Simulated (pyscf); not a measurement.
# Hydrogen abstraction: •HN–Si(OH)(OH)–OH + H₃C–N•–CH₃ -> :N–Si(OH)(OH)–OH [triplet] + H₃C–NH–CH₃

Gas phase, triplet surface, charge 0. Bonds broken: N17–H18. Bonds formed: N2–H18. Single points on ωB97X-D3(BJ)/def2-SVP structures (PySCF, gas phase).

Transition state (Å):

```xyz
18

Si     2.0712     0.2322     0.8260
N     -0.7788     0.5078    -0.8856
C     -1.1250    -0.6653    -0.1135
C     -1.2626     1.7485    -0.3219
O      1.8873    -1.3983     1.0676
O      3.6695     0.5611     1.1346
O      1.0543     1.0246     1.8711
H     -0.5599    -1.5355    -0.4758
H     -0.9257    -0.5447     0.9680
H     -2.2038    -0.8688    -0.2392
H     -2.3668     1.7540    -0.3625
H     -0.8921     2.5963    -0.9175
H     -0.9557     1.8846     0.7314
H      2.6788    -1.9223     0.9055
H      4.0539     1.2635     0.5996
H      1.2237     0.8917     2.8099
N      1.6558     0.7229    -0.8053
H      0.3696     0.5903    -1.1150
```

One imaginary mode, 1676i cm⁻¹; descent along it reached the two sides named, in the forms told below.

```csv
bond,change,reactant side (Å),saddle,product side
N17–H18,breaks,1.039,1.330,2.185
N2–H18,forms,2.043,1.174,1.018
```

Electronic energies relative to the separated reactants (kcal/mol):

```
level                   barrier  reaction energy  reverse barrier
----------------------  -------  ---------------  ---------------
ωB97X-D3(BJ)/def2-TZVP      7.9             +4.7              3.2
PBE/def2-TZVP               0.3             +6.4             -6.1
r²SCAN/def2-TZVP            2.7             +8.4             -5.8
B3LYP-D3(BJ)/def2-TZVP      3.1             +5.6             -2.5
PBE0-D3(BJ)/def2-TZVP       3.6             +5.2             -1.6
M06-2X/def2-TZVP            5.5             +1.7              3.9
ωB97M-D3(BJ)/def2-TZVP      7.6             +3.2              4.4
HF/def2-TZVP               32.1             -0.3             32.4
```

With ωB97M-D3(BJ)/def2-TZVP energies and thermal terms (ideal gas, 1 atm, RRHO with modes under 100 cm⁻¹ raised to 100, one conformer, R ln 2 for chiral ones without a mode under 150 cm⁻¹), in kcal/mol:

```tsv
T (K)	ΔH‡	ΔG‡	ΔH	ΔG
298	7.3	20.3	+5.5	+6.4
600	7.5	33.4	+5.0	+7.6
900	8.0	46.3	+4.6	+9.0
1200	8.7	58.9	+4.3	+10.6
```

On the reactant side the descent ends in a complex, 6.9 kcal/mol under the separated species and 14.8 kcal/mol under the saddle at ωB97X-D3(BJ)/def2-TZVP. At B3LYP-D3(BJ), PBE0-D3(BJ) the saddle lies under the separated products, which points to a path from their complex (located at ωB97X-D3(BJ) alone), and parting the products costs more than the saddle. At PBE, r²SCAN this geometry lies under the product side: in single points on another level's saddle the reverse barrier vanishes, and the forward threshold there is about the reaction energy. •HN–Si(OH)(OH)–OH + H₃C–N•–CH₃ also meet on a surface of lower spin, which isn't treated here. H₃C–N•–CH₃ lies 10.2 kcal/mol over its isomer H₃C–CH•–NH₂ (electronic energy, ωB97M-D3(BJ)/def2-TZVP). H₃C–NH–CH₃ lies 7.8 kcal/mol over its isomer H₃C–CH₂–NH₂ (electronic energy, ωB97M-D3(BJ)/def2-TZVP). One saddle was located; it need not be the lowest between these sides. The angle at the transferred H is 155°.
